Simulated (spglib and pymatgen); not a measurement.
This cell was written in a non-standard basis with a shifted origin.

```yaml
crystal:
  lattice:
    - [-8.79065, 4.18449, 1.19624]
    - [-4.04176, -2.70229, 1.56847]
    - [-1.82524, -0.67648, 10.77042]
  atoms:
    - { symbol: Cs, position: [0.27842, 0.58991, 0.00074] }
    - { symbol: Cs, position: [0.77842, 0.08991, 0.00074] }
    - { symbol: Gd, position: [0.27842, 0.08991, 0.50074] }
    - { symbol: Gd, position: [0.77842, 0.58991, 0.50074] }
    - { symbol: Mo, position: [0.52842, 0.12119, 0.69761] }
    - { symbol: Mo, position: [0.02842, 0.01493, 0.30387] }
    - { symbol: Mo, position: [0.02842, 0.66489, 0.69761] }
    - { symbol: Mo, position: [0.52842, 0.55863, 0.30387] }
    - { symbol: O, position: [0.19950, 0.61783, 0.31402] }
    - { symbol: O, position: [0.02842, 0.32248, 0.13893] }
    - { symbol: O, position: [0.35734, 0.93543, 0.31402] }
    - { symbol: O, position: [0.85734, 0.95999, 0.31402] }
    - { symbol: O, position: [0.02842, 0.35734, 0.86255] }
    - { symbol: O, position: [0.69950, 0.74439, 0.68746] }
    - { symbol: O, position: [0.52842, 0.58096, 0.13893] }
    - { symbol: O, position: [0.69950, 0.59327, 0.31402] }
    - { symbol: O, position: [0.52842, 0.09886, 0.86255] }
    - { symbol: O, position: [0.52842, 0.52132, 0.56957] }
    - { symbol: O, position: [0.02842, 0.52084, 0.56957] }
    - { symbol: O, position: [0.35734, 0.08655, 0.68746] }
    - { symbol: O, position: [0.19950, 0.71983, 0.68746] }
    - { symbol: O, position: [0.02842, 0.15898, 0.43191] }
    - { symbol: O, position: [0.52842, 0.15850, 0.43191] }
    - { symbol: O, position: [0.85734, 0.06199, 0.68746] }
```

Question: Reduce this cell to its standard setting and name the space group.

Answer: Orthorhombic, point group mmm, Pearson symbol oP24; the primitive cell holds 24 atoms. Sites, in one of the equivalent choices of origin:

Space group Pccm (No. 49); a = 5.1086 Å, b = 9.6795 Å, c = 8.3737 Å, α = β = γ = 90.00°

| atom | site | symmetry | x | y | z |
|---|---|---|---|---|---|
| Cs | 2g | 222 | 0.0000 | 0.5000 | 0.2500 |
| Gd | 2e | 222 | 0.0000 | 0.0000 | 0.2500 |
| Mo | 4q | ..m | 0.5219 | 0.1969 | 0.0000 |
| O | 4q | ..m | 0.2498 | 0.0688 | 0.0000 |
| O | 8r | 1 | 0.2623 | 0.1867 | 0.3289 |
| O | 4q | ..m | 0.3792 | 0.3618 | 0.0000 |

Coordinates from mp-1213392 of the Materials Project (computed, not measured). By spglib and pymatgen, symprec 0.01 Å.
